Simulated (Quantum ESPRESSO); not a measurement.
**A self-consistent single point of MgO (I4mm, 2 atoms in the cell) with Quantum ESPRESSO**

Method of the run: PBE, GBRV 1.5 ultrasoft (PBE) pseudopotentials (plane waves; Quantum ESPRESSO 7.5).

This input was run:

```fortran
&control
 calculation = 'scf',
 prefix = 'MgO',
 outdir = './work',
 pseudo_dir = './',
 tprnfor = .true.,
 tstress = .true.,
/
&system
 ibrav = 0,
 nat = 2,
 ntyp = 2,
 ecutwfc = 40,
 ecutrho = 200,
 occupations = 'smearing',
 smearing = 'fermi-dirac',
 degauss = 0.00147,
/
&electrons
 conv_thr = 1.0d-10,
/
ATOMIC_SPECIES
Mg    24.3050  mg_pbe_v1.4.uspp.F.UPF
O     15.9990  o_pbe_v1.2.uspp.F.UPF
ATOMIC_POSITIONS angstrom
Mg    0.00000000    0.00000000    0.04999907
O     2.09868500    2.09868500    2.09868500
K_POINTS automatic
8 8 8  0 0 0
CELL_PARAMETERS angstrom
   0.00000000     2.09868500     2.09868500
   2.09868500     0.00000000     2.09868500
   2.09868500     2.09868500     0.00000000
```

Log, with long lists cut:

```
     Message from routine setup:
     using ibrav=0 with symmetry is DISCOURAGED, use correct ibrav instead
     G-vector sticks info
     --------------------
     sticks:   dense  smooth     PW     G-vecs:    dense   smooth      PW
     Sum         433     349    121                 5961     4279     869

     bravais-lattice index     =            0
     lattice parameter (alat)  =       5.6087  a.u.
     unit-cell volume          =     124.7580 (a.u.)^3
     number of atoms/cell      =            2
     number of atomic types    =            2
     number of electrons       =        16.00
     number of Kohn-Sham states=           12
     kinetic-energy cutoff     =      40.0000  Ry
     charge density cutoff     =     200.0000  Ry
     scf convergence threshold =      1.0E-10
     mixing beta               =       0.7000
     number of iterations used =            8  plain     mixing
     Exchange-correlation= SLA  PW   PBE  PBE
                           (   1   4   3   4   0   0   0)

     crystal axes: (cart. coord. in units of alat)
               a(1) = (   0.000000   0.707107   0.707107 )
               a(2) = (   0.707107   0.000000   0.707107 )
               a(3) = (   0.707107   0.707107   0.000000 )

     reciprocal axes: (cart. coord. in units 2 pi/alat)
               b(1) = ( -0.707107  0.707107  0.707107 )
               b(2) = (  0.707107 -0.707107  0.707107 )
               b(3) = (  0.707107  0.707107 -0.707107 )

     ./mg_pbe_v1.4.uspp.F.UPF
     Pseudo is Ultrasoft, Zval = 10.0
     Using radial grid of  821 points,  7 beta functions with:
     Q(r) pseudized with  8 coefficients,  rinner =    1.200   1.200   1.200
                                                       1.200   1.200

     ./o_pbe_v1.2.uspp.F.UPF
     Pseudo is Ultrasoft + core correction, Zval =  6.0
     Using radial grid of  737 points,  5 beta functions with:
     Q(r) pseudized with  8 coefficients,  rinner =    0.900   0.900   0.900
                                                       0.900   0.900

     atomic species   valence    mass     pseudopotential
     Mg               10.00    24.30500     Mg( 1.00)
     O                 6.00    15.99900     O ( 1.00)

      8 Sym. Ops. (no inversion) found

   Cartesian axes

     site n.     atom                  positions (alat units)
         1        Mg     tau(   1) = (   0.0000000   0.0000000   0.0168461  )
         2        O      tau(   2) = (   0.7071068   0.7071068   0.7071068  )

     number of k points=    59  Fermi-Dirac smearing, width (Ry)=  0.0015
                       cart. coord. in units 2pi/alat
        k(    1) = (   0.0000000   0.0000000   0.0000000), wk =   0.0039062
        k(    2) = (   0.0883883   0.0883883  -0.0883883), wk =   0.0312500
        k(    3) = (   0.1767767   0.1767767  -0.1767767), wk =   0.0312500
   [... 56 lines left out ...]

     Dense  grid:     5961 G-vectors     FFT dimensions: (  25,  25,  25)

     Smooth grid:     4279 G-vectors     FFT dimensions: (  24,  24,  24)

     Initial potential from superposition of free atoms

     starting charge      15.6998, renormalised to      16.0000

     Self-consistent Calculation

     iteration #  1     ecut=    40.00 Ry     beta= 0.70
     Davidson diagonalization with overlap
     ethr =  1.00E-02,  avg # of iterations =  4.9

     total energy              =    -157.71291405 Ry
     estimated scf accuracy    <       0.37771388 Ry

     iteration #  2     ecut=    40.00 Ry     beta= 0.70
     Davidson diagonalization with overlap
     ethr =  2.36E-03,  avg # of iterations =  2.0

     total energy              =    -157.80845777 Ry
     estimated scf accuracy    <       0.32322038 Ry

     iteration #  3     ecut=    40.00 Ry     beta= 0.70
     Davidson diagonalization with overlap
     ethr =  2.02E-03,  avg # of iterations =  2.1

     total energy              =    -157.87147529 Ry
     estimated scf accuracy    <       0.00215314 Ry

   [... 4 blocks of this kind left out ...]

     iteration #  8     ecut=    40.00 Ry     beta= 0.70
     Davidson diagonalization with overlap
     ethr =  1.37E-11,  avg # of iterations =  2.0

     total energy              =    -157.87172891 Ry
     estimated scf accuracy    <          1.5E-10 Ry

     iteration #  9     ecut=    40.00 Ry     beta= 0.70
     Davidson diagonalization with overlap
     ethr =  9.65E-13,  avg # of iterations =  2.1

     End of self-consistent calculation

          k = 0.0000 0.0000 0.0000 (   531 PWs)   bands (ev):

   -64.3193 -31.0632 -31.0629 -31.0629  -9.3200   7.9464   7.9497   7.9497
    12.8197  23.8441  23.8498  23.8498

          k = 0.0884 0.0884-0.0884 (   534 PWs)   bands (ev):

   -64.3179 -31.0764 -31.0644 -31.0642  -9.1484   6.9953   7.8443   7.8455
    13.7279  22.1546  24.2099  24.2127

   [... 57 blocks of this kind left out ...]

     the Fermi energy is    10.1174 ev

!    total energy              =    -157.87172891 Ry
     estimated scf accuracy    <          1.2E-12 Ry
     smearing contrib. (-TS)   =       0.00000000 Ry
     internal energy E=F+TS    =    -157.87172891 Ry

     The total energy is F=E-TS. E is the sum of the following terms:
     one-electron contribution =     -86.43220560 Ry
     hartree contribution      =      48.14558798 Ry
     xc contribution           =     -24.50471356 Ry
     ewald contribution        =     -95.08039773 Ry

     convergence has been achieved in   9 iterations

     Forces acting on atoms (cartesian axes, Ry/au):

     atom    1 type  1   force =     0.00000000    0.00000000   -0.01144837
     atom    2 type  2   force =     0.00000000    0.00000000    0.01144837

     Total force =     0.016190     Total SCF correction =     0.000001

          total   stress  (Ry/bohr**3)                   (kbar)     P=       69.95
   0.00045427  -0.00000000  -0.00000000           66.82       -0.00       -0.00
  -0.00000000   0.00045427   0.00000000           -0.00       66.82        0.00
   0.00000000   0.00000000   0.00051806            0.00        0.00       76.21

   JOB DONE.
```

The run converged in 9 iterations.

The starting cell has typed, rounded lattice constants, without a prior relaxation at this level. Its lattice was rescaled by up to half a per cent. One atom was moved a little off its site on purpose. With a pressure of about 7 GPa the cell is away from its equilibrium volume at this level.
